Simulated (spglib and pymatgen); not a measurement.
## K$_{2}$TiF$_{6}$ in P-3m1

Space group P-3m1 (No. 164); a = 5.685 Å, b = 5.685 Å, c = 4.590 Å, α = 90.00°, β = 90.00°, γ = 120.00°

| atom | site | symmetry | x | y | z |
|---|---|---|---|---|---|
| K | 2d | 3m. | 0.6667 | 0.3333 | 0.3022 |
| Ti | 1a | -3m. | 0.0000 | 0.0000 | 0.0000 |
| F | 6i | .m. | 0.1584 | 0.3168 | 0.2277 |

In a 2×2×2 supercell of the conventional cell, repeated periodically, the Ti atom at (0.0000, 0.0000, 0.0000) of the first cell is replaced by Sc; no atom relaxes.

Give the symmetry of the changed crystal and its independent sites.

Trigonal, point group -3m (order 12, from 12), Pearson symbol hP72. Geometry alone; nothing is said of energy. Sites in one of the equivalent settings:

Space group P-3m1 (No. 164); a = b = 11.370 Å, c = 9.180 Å, α = β = 90.00°, γ = 120.00°

```json
[
 {"atom": "K", "site": "6i", "symmetry": ".m.", "x": "0.1667", "y": "0.3333", "z": "0.3489"},
 {"atom": "K", "site": "6i", "symmetry": ".m.", "x": "0.3333", "y": "0.1667", "z": "0.1511"},
 {"atom": "K", "site": "2d", "symmetry": "3m.", "x": "0.6667", "y": "0.3333", "z": "0.3489"},
 {"atom": "K", "site": "2d", "symmetry": "3m.", "x": "0.3333", "y": "0.6667", "z": "0.1511"},
 {"atom": "Sc", "site": "1a", "symmetry": "-3m.", "x": "0.0000", "y": "0.0000", "z": "0.0000"},
 {"atom": "Ti", "site": "1b", "symmetry": "-3m.", "x": "0.0000", "y": "0.0000", "z": "0.5000"},
 {"atom": "Ti", "site": "3e", "symmetry": ".2/m.", "x": "0.0000", "y": "0.5000", "z": "0.0000"},
 {"atom": "Ti", "site": "3f", "symmetry": ".2/m.", "x": "0.5000", "y": "0.5000", "z": "0.5000"},
 {"atom": "F", "site": "6i", "symmetry": ".m.", "x": "0.1584", "y": "0.0792", "z": "0.3862"},
 {"atom": "F", "site": "6i", "symmetry": ".m.", "x": "0.0792", "y": "0.1584", "z": "0.1138"},
 {"atom": "F", "site": "6i", "symmetry": ".m.", "x": "0.1584", "y": "0.5792", "z": "0.3862"},
 {"atom": "F", "site": "6i", "symmetry": ".m.", "x": "0.5792", "y": "0.1584", "z": "0.1138"},
 {"atom": "F", "site": "12j", "symmetry": "1", "x": "0.4208", "y": "0.0792", "z": "0.3862"},
 {"atom": "F", "site": "12j", "symmetry": "1", "x": "0.0792", "y": "0.4208", "z": "0.1138"}
]
```

The structure is the DFT-relaxed one (GGA, GGA+U or r2SCAN) of Materials Project entry mp-3970. (spglib and pymatgen; tolerance 0.01 Å.)
